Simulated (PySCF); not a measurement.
Gas-phase reaction: Sb₂ + 3 F₂ = 2 SbF₃

Computed with PySCF (xtb for GFN2) and rigid-rotor harmonic-oscillator thermochemistry at 1 bar. † marks an energy on the PBE0/def2-TZVP geometry and frequencies; other levels use their own. CCSD(T) freezes the core. All species are closed-shell singlets. Sb: scalar-relativistic def2 core potential, no spin-orbit coupling. CCSD(T) isn't extrapolated to the basis-set limit; its ΔH°(298 K) is -1692.3 kJ in def2-SVP and -1852.0 kJ in def2-TZVPP. The harmonic model lacks anharmonicity and excited electronic states, which grow with temperature; levels with a mode under 35 cm⁻¹ are left out.

ΔH° and ΔS° at 298 K: BLYP/def2-TZVP† -1835 kJ, -256 J/K; CCSD(T)/def2-SVP† -1692 kJ, -256 J/K; CCSD(T)/def2-TZVPP† -1852 kJ, -256 J/K; GFN2-xTB -1755 kJ, -231 J/K.

Task: With the heat capacities included, give log10 K (1 bar) at 500, 1400, 1800, 2000, 2500 K from BLYP/def2-TZVP†, CCSD(T)/def2-SVP†, CCSD(T)/def2-TZVPP†, GFN2-xTB.

Result: 
```tsv
T (K)	BLYP/def2-TZVP†	CCSD(T)/def2-SVP†	CCSD(T)/def2-TZVPP†	GFN2-xTB
500	178.4	163.5	180.2	171.4
1400	55.7	50.4	56.3	54.1
1800	40.7	36.5	41.2	39.8
2000	35.4	31.7	35.9	34.7
2500	26.0	23.0	26.4	25.8
```
